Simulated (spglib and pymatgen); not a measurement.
Given:

```cif
data_Ba2Mn4O14Tb4
_chemical_formula_sum 'Ba2 Tb4 Mn4 O14'
_space_group_name_H-M_alt 'P 1'
_space_group_IT_number 1
_cell_length_a 10.35678
_cell_length_b 10.35678
_cell_length_c 5.60332
_cell_angle_alpha 90.002
_cell_angle_beta 90.002
_cell_angle_gamma 148.231
loop_
_space_group_symop_operation_xyz
  'x, y, z'
loop_
_atom_site_label
_atom_site_type_symbol
_atom_site_fract_x
_atom_site_fract_y
_atom_site_fract_z
_atom_site_occupancy
Ba1 Ba 0.25870 0.25870 0.74590 1
Ba2 Ba 0.74130 0.74130 0.25410 1
Tb1 Tb 0.09410 0.46050 0.72690 1
Tb2 Tb 0.90590 0.53950 0.27310 1
Tb3 Tb 0.53950 0.90590 0.27310 1
Tb4 Tb 0.46050 0.09410 0.72690 1
Mn1 Mn 0.85900 0.65080 0.75530 1
Mn2 Mn 0.14100 0.34920 0.24470 1
Mn3 Mn 0.34920 0.14100 0.24470 1
Mn4 Mn 0.65080 0.85900 0.75530 1
O1 O 0.88180 0.11820 0.50000 1
O2 O 0.11820 0.88180 0.50000 1
O3 O 0.60000 0.40000 0.50000 1
O4 O 0.40000 0.60000 0.50000 1
O5 O 0.46450 0.88550 0.71650 1
O6 O 0.53550 0.11450 0.28350 1
O7 O 0.11450 0.53550 0.28350 1
O8 O 0.88550 0.46450 0.71650 1
O9 O 0.87240 0.12760 0.00000 1
O10 O 0.12760 0.87240 0.00000 1
O11 O 0.78000 0.78000 0.76440 1
O12 O 0.22000 0.22000 0.23560 1
O13 O 0.60850 0.39150 0.00000 1
O14 O 0.39150 0.60850 0.00000 1
```

### Question
What is the symmetry of this crystal? Give space group, standard cell and sites.

### Answer
Monoclinic, point group 2/m, Pearson symbol mS48; the primitive cell holds 24 atoms. Sites, in one of the equivalent choices of origin:

Space group C2/m (No. 12); a = 5.669 Å, b = 19.923 Å, c = 5.603 Å, α = γ = 90.00°, β = 90.01°

| atom | site | symmetry | x | y | z |
|---|---|---|---|---|---|
| Ba | 4i | m | 0.2413 | 0.5000 | 0.2541 |
| Tb | 8j | 1 | 0.2227 | 0.3168 | 0.2731 |
| Mn | 8j | 1 | 0.2451 | 0.1041 | 0.2447 |
| O | 4h | 2 | 0.5000 | 0.3818 | 0.5000 |
| O | 4h | 2 | 0.5000 | 0.1000 | 0.5000 |
| O | 8j | 1 | 0.3250 | 0.2105 | 0.2835 |
| O | 4g | 2 | 0.0000 | 0.1276 | 0.0000 |
| O | 4i | m | 0.2200 | 0.0000 | 0.2356 |
| O | 4g | 2 | 0.0000 | 0.3915 | 0.0000 |

Structure: Materials Project mp-554136, relaxed with DFT. Worked out with spglib and pymatgen to 0.01 Å.
